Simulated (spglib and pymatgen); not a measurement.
```cif
data_C4Co2Dy2
_chemical_formula_sum 'Dy2 Co2 C4'
_space_group_name_H-M_alt 'Amm2'
_space_group_IT_number 38
_space_group_name_Hall 'A 2 -2'
_cell_length_a 3.55890
_cell_length_b 4.47032
_cell_length_c 5.96497
_cell_angle_alpha 90.000
_cell_angle_beta 90.000
_cell_angle_gamma 90.000
loop_
_atom_site_label
_atom_site_type_symbol
_atom_site_symmetry_multiplicity
_atom_site_Wyckoff_symbol
_atom_site_fract_x
_atom_site_fract_y
_atom_site_fract_z
_atom_site_occupancy
Dy1 Dy 2 a 0.00000 0.00000 0.99906 1
Co1 Co 2 b 0.50000 0.50000 0.11478 1
C1 C 4 e 0.50000 0.15398 0.30608 1
```

Q: List the strongest reflections for Cu Kα radiation (λ = 1.54184 Å).

A: Simulated powder pattern, Cu Kα, λ = 1.54184 Å (kinematic, ideal powder, no thermal factors, no anomalous dispersion; the 30 strongest lines at most, above 1 %, up to 2θ = 90°):

```csv
2θ (°),I/Imax (%),hkl
24.89,34,(011)
25.02,7.2,(100)
29.96,22,(002)
35.58,100,(111)
39.42,26,(102)
40.35,18,(020)
48.07,5.4,(120)
50.22,18,(013)
51.06,13,(022)
51.35,11,(200)
56.91,9.7,(113)
57.68,14,(122)
57.88,7.5,(211)
60.59,6.2,(202)
64.45,3.5,(031)
67.25,7.8,(220)
68.18,7.7,(104)
70.28,13,(131)
74.66,11,(213)
75.34,8.2,(222)
76.85,1.3,(024)
80.56,3.6,(033)
82.31,9.3,(124)
83.95,3.9,(015)
85.98,3.9,(133)
86.42,7.7,(311)
86.80,3.2,(231)
87.23,1.8,(040)
88.75,2.5,(302)
89.34,2.6,(115)
```

Coordinates from mp-3847 of the Materials Project (computed, not measured). (spglib and pymatgen; tolerance 0.01 Å.)
